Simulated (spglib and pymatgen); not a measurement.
Space group Pnma (No. 62); a = 12.164 Å, b = 6.756 Å, c = 9.813 Å, α = 90.00°, β = 90.00°, γ = 90.00°

```json
[
 {"atom": "K", "site": "4c", "symmetry": ".m.", "x": "0.1219", "y": "0.2500", "z": "0.3320"},
 {"atom": "Ba", "site": "4c", "symmetry": ".m.", "x": "0.1420", "y": "0.2500", "z": "0.8798"},
 {"atom": "P", "site": "4c", "symmetry": ".m.", "x": "0.1742", "y": "0.7500", "z": "0.1026"},
 {"atom": "S", "site": "8d", "symmetry": "1", "x": "0.2273", "y": "0.0063", "z": "0.6044"},
 {"atom": "S", "site": "4c", "symmetry": ".m.", "x": "0.4204", "y": "0.2500", "z": "0.4297"},
 {"atom": "S", "site": "4c", "symmetry": ".m.", "x": "0.0847", "y": "0.7500", "z": "0.2788"}
]
```

**Question.** Generate every atomic position in the conventional cell.

**Answer.** 28 atoms, in fractional coordinates:

```csv
atom,x,y,z
K,0.1219,0.2500,0.3320
K,0.3781,0.7500,0.8320
K,0.6219,0.2500,0.1680
K,0.8781,0.7500,0.6680
Ba,0.1420,0.2500,0.8798
Ba,0.3580,0.7500,0.3798
Ba,0.6420,0.2500,0.6202
Ba,0.8580,0.7500,0.1202
P,0.1742,0.7500,0.1026
P,0.3258,0.2500,0.6026
P,0.6742,0.7500,0.3974
P,0.8258,0.2500,0.8974
S,0.2273,0.0063,0.6044
S,0.2273,0.4937,0.6044
S,0.2727,0.5063,0.1044
S,0.2727,0.9937,0.1044
S,0.7273,0.0063,0.8956
S,0.7273,0.4937,0.8956
S,0.7727,0.5063,0.3956
S,0.7727,0.9937,0.3956
S,0.0796,0.7500,0.9297
S,0.4204,0.2500,0.4297
S,0.5796,0.7500,0.5703
S,0.9204,0.2500,0.0703
S,0.0847,0.7500,0.2788
S,0.4153,0.2500,0.7788
S,0.5847,0.7500,0.2212
S,0.9153,0.2500,0.7212
```

Structure: Materials Project mp-17088, relaxed with DFT. (spglib and pymatgen; tolerance 0.01 Å.)
